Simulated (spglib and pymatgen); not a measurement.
```
CELL_PARAMETERS angstrom
      5.79715     0.00000     0.00000
      0.00000     5.85139     0.00000
     -5.78669     0.00000     8.21363
ATOMIC_POSITIONS crystal
  Sr 0.74353 0.96595 0.25081
  Sr 0.25647 0.03405 0.74919
  Sr 0.25647 0.46595 0.24919
  Sr 0.74353 0.53405 0.75081
  Nb 0.50000 0.50000 0.00000
  Nb 0.50000 0.00000 0.50000
  In 0.00000 0.50000 0.50000
  In 0.00000 0.00000 0.00000
  O  0.18473 0.48062 0.76034
  O  0.81527 0.51938 0.23966
  O  0.81527 0.98062 0.73966
  O  0.18473 0.01938 0.26034
  O  0.73738 0.20458 0.46171
  O  0.26262 0.79542 0.53829
  O  0.26262 0.70458 0.03829
  O  0.73738 0.29542 0.96171
  O  0.66131 0.77594 0.95862
  O  0.33869 0.22406 0.04138
  O  0.33869 0.27594 0.54138
  O  0.66131 0.72406 0.45862
```

**Question.** Give it as an XYZ file.

**Answer.** 
```xyz
20
Lattice="5.7972 0.0000 0.0000 0.0000 5.8514 0.0000 -5.7867 0.0000 8.2136" Properties=species:S:1:pos:R:3 pbc="T T T"
Sr     2.8590     5.6522     2.0601
Sr    -2.8485     0.1992     6.1536
Sr     0.0448     2.7265     2.0468
Sr    -0.0344     3.1249     6.1669
Nb     2.8986     2.9257     0.0000
Nb     0.0052     0.0000     4.1068
In    -2.8933     2.9257     4.1068
In     0.0000     0.0000     0.0000
O     -3.3289     2.8123     6.2451
O      3.3394     3.0391     1.9685
O      0.4461     5.7380     6.0753
O     -0.4356     0.1134     2.1383
O      1.6029     1.1971     3.7923
O     -1.5925     4.6543     4.4213
O      1.3009     4.1228     0.3145
O     -1.2904     1.7286     7.8991
O     -1.7135     4.5403     7.8737
O      1.7240     1.3111     0.3399
O     -1.1694     1.6146     4.4467
O      1.1798     4.2368     3.7669
```

Structure: Materials Project mp-20222, relaxed with DFT. By spglib and pymatgen, symprec 0.01 Å.
